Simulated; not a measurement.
Job for the program: SC-NEVPT2 on CASSCF(6,4)/def2-TZVPPD on FIMg (SMILES [F][Mg][I]), a point of a bond scan (R = 6.837 Å). Elements past Kr take the def2 small-core potentials; no spin–orbit coupling. Files ending in .json are basis or fitting sets from the Basis Set Exchange.

Input for the program:
```yaml
crystal:
  periodic: [false, false, false]
  atoms:
    - {symbol: Mg, position_ang: [-0.00000000, -0.00000000, -1.60062692]}
    - {symbol: F, position_ang: [-0.00000000, -0.00000000, -3.35143998]}
    - {symbol: I, position_ang: [0.00000000, 0.00000000, 5.23616582]}
basis:
  gaussian:
    orbitals: def2-TZVPPD.json
    pivot_positions_ang: [[-0.00000000, -0.00000000, -1.60062692], [-0.00000000, -0.00000000, -3.35143998], [0.00000000, 0.00000000, 5.23616582]]
magnetization: {spin_polarized: false}
correlation: {method: sc_nevpt2, electrons: outside_noble_gas, active_space: {window: {electrons: 6, orbitals: 4}}}
output: {orbitals: {seedname: ./end}}
```

The log:

```
WARN dft: RAYON_NUM_THREADS=1 ignored (pool sized by the plan → 1); use --threads N
Functional definition: HF
integrals: 0.07 GiB planned
1168 factors; integrals over basis functions are off by at most 3.6e-4 eV
mean field: 0.40 GiB planned
mean field evaluation 1: about -16206.9816 eV, gradient 3.7e1 eV
mean field evaluation 2: about -16206.9994 eV, gradient 3.7e1 eV
mean field evaluation 4: about -16208.7819 eV, gradient 1.7e1 eV
mean field evaluation 8: about -16209.8095 eV, gradient 1.4e0 eV
mean field evaluation 16: about -16210.0765 eV, gradient 2.1e0 eV
mean field evaluation 32: about -16207.7364 eV, gradient 1.6e1 eV
mean field -16210.10084665 eV, -595.7102185134 hartree, gradient 1.8e-6 eV, S^2 0.000000; 4 other end points of the search recorded, 0 dependent functions left out; unrestricted orbitals would lower it
reference -16210.10084665 eV, -595.7102185134 hartree; 23, 23 occupied and 111, 111 virtual orbitals, 1168 factors
configuration interaction: 0.24 GiB planned
configuration interaction: 0.00 GiB planned
state -16212.48946336 eV, -595.7979985585 hartree
state -16212.48946336 eV, -595.7979985585 hartree; corrected -16223.09871459 eV, -596.1878813500 hartree
WARN: 2 active orbitals are nearly empty or full. The corrections depend on them more than the energy does, and are more stable in an active space without them
Total energy: -16223.09871459 eV, -596.1878813500 hartree
```

The calculation finished and met its thresholds.

Warnings raised: idle orbitals.

Cost: around 2.7 core-minutes (rough).
